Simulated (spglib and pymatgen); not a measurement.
Space group I-42m (No. 121); a = b = 5.9915 Å, c = 8.7185 Å, α = β = γ = 90.00°

```json
[
 {"atom": "K", "site": "2a", "symmetry": "-42m", "x": "0.0000", "y": "0.0000", "z": "0.0000"},
 {"atom": "Sr", "site": "2b", "symmetry": "-42m", "x": "0.0000", "y": "0.0000", "z": "0.5000"},
 {"atom": "Bi", "site": "4d", "symmetry": "-4..", "x": "0.0000", "y": "0.5000", "z": "0.2500"},
 {"atom": "O", "site": "8i", "symmetry": "..m", "x": "0.3093", "y": "0.3093", "z": "0.2328"},
 {"atom": "O", "site": "4c", "symmetry": "222.", "x": "0.0000", "y": "0.5000", "z": "0.0000"}
]
```

All Sr atoms are moved by 0.15 Å along [100], the rest is kept.

Question: What space group results, and how do the sites split?

Answer: Monoclinic, point group 2 (order 2, from 8), Pearson symbol mS20. Sites in one of the equivalent settings:

Space group C2 (No. 5); a = 10.5787 Å, b = 5.9915 Å, c = 5.9915 Å, α = 90.00°, β = 124.50°, γ = 90.00°

```tsv
atom	site	symmetry	x	y	z
K	2a	2	0.0000	0.0000	0.0000
Sr	2b	2	0.5000	0.9750	0.5000
Bi	4c	1	0.2500	0.5000	0.2500
O	4c	1	0.2672	0.1907	0.0765
O	4c	1	0.2328	0.3093	0.5422
O	2b	2	0.5000	0.5000	0.5000
O	2a	2	0.0000	0.5000	0.0000
```

Coordinates from mp-1223282 of the Materials Project (computed, not measured). By spglib and pymatgen, symprec 0.01 Å.
